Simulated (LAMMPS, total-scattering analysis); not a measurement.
## V46Fe54 at several temperatures, unlabelled

V46Fe54 (V 46.3, Fe 53.7 atom %) was run from a melt by classical molecular dynamics (LAMMPS) with the Finnis-Sinclair V-Fe potential (Mendelev, file VFe_mm.eam.fs of the LAMMPS distribution), 600 atoms, and sampled at 300, 1480 and 2120 K. The totals are in Faber–Ziman form. Below 4 Å⁻¹ the partials are summed on the cell's own reciprocal vectors (from 0.32 Å⁻¹) and folded with a Gaussian of σ = 0.07 Å⁻¹; above it they are transforms of g(r) out to 9.9 Å, tapered over the last 40 %. X-rays take neutral-atom form factors, neutrons coherent lengths (V -0.443, Fe 9.45 fm). G(r) = 4πrρ₀[g(r) − 1] carries the resolution of a Lorch-windowed transform up to 18 Å⁻¹. The patterns are simulated, not measured. An empirical potential describes the real material only near what it was fitted to; melting points and liquid densities can be off by several percent.

neutron S(Q):

```tsv
Q (Å⁻¹)	A	B	C
1.00	-0.73	-0.80	-0.82
1.25	-0.55	-0.67	-0.69
1.50	-0.02	-0.10	-0.32
1.75	0.91	1.02	1.17
2.00	1.12	1.27	1.45
2.25	0.46	0.46	0.34
2.50	0.25	0.03	-0.16
2.75	1.10	0.78	0.42
3.00	2.38	2.80	2.79
3.25	1.57	1.66	2.15
3.50	1.01	1.07	1.18
3.75	0.78	0.77	0.90
4.00	0.72	0.71	0.63
4.25	0.71	0.64	0.54
4.50	0.76	0.62	0.37
4.75	0.92	0.84	0.63
5.00	1.09	1.18	1.30
5.25	1.17	1.31	1.63
5.50	1.13	1.15	1.27
5.75	1.06	1.01	0.88
6.00	1.03	1.01	0.92
6.25	1.00	1.01	1.04
6.50	0.97	0.97	1.01
6.75	0.96	0.96	0.97
7.00	0.96	0.94	0.92
7.25	0.96	0.93	0.86
7.50	0.96	0.96	0.88
7.75	0.99	1.01	1.00
8.00	1.02	1.04	1.10
```

Maxima of the neutron G(r), r in Å (Å⁻²): A: 2.51 (1.5), 4.50 (1.3), 6.77 (0.8), 8.93 (0.4); B: 2.50 (1.8), 4.22 (1.5), 6.66 (1.1), 8.82 (0.7); C: 2.47 (2.7), 4.06 (2.7), 4.86 (1.2), 6.46 (1.6), 8.62 (0.7).

**Question.** Match A to C with the temperatures and say which state each is in.

The highest of the first maxima of G(r) sinks as thermal motion grows: C 2.75, B 1.78, A 1.46. The oscillations beyond 6 Å have r.m.s. C 0.62, B 0.55, A 0.41 Å⁻².

| pattern | T (K) | state | density (g/cm³) | largest m.s.d. (Å²) | Q6 |
| --- | --- | --- | --- | --- | --- |
| C | 300 | rigid | 7.142 | 0.04 | 0.04 |
| B | 1480 | viscous | 6.932 | 1.34 | 0.03 |
| A | 2120 | liquid | 6.759 | 8.00 | 0.03 |

Q6 is the global bond-order parameter: in a liquid or glass it falls as one over the root of the number of bonds (a few hundredths in 600 atoms, up to 0.15 in 64), and in a crystal it lies between about 0.1 and 0.65 by structure.

Measured cost of a run of the study that this comes from (LAMMPS, dynamics of 51115 steps in all, V139Fe161, 600 atoms): 60 s on 1 thread of Arm Neoverse V1, shared host.

[Logs are printed without paths, hosts, clocks, repeated set-up lines and the standing remarks that a program may print on its own settings, such as how far it seeks lower states.]
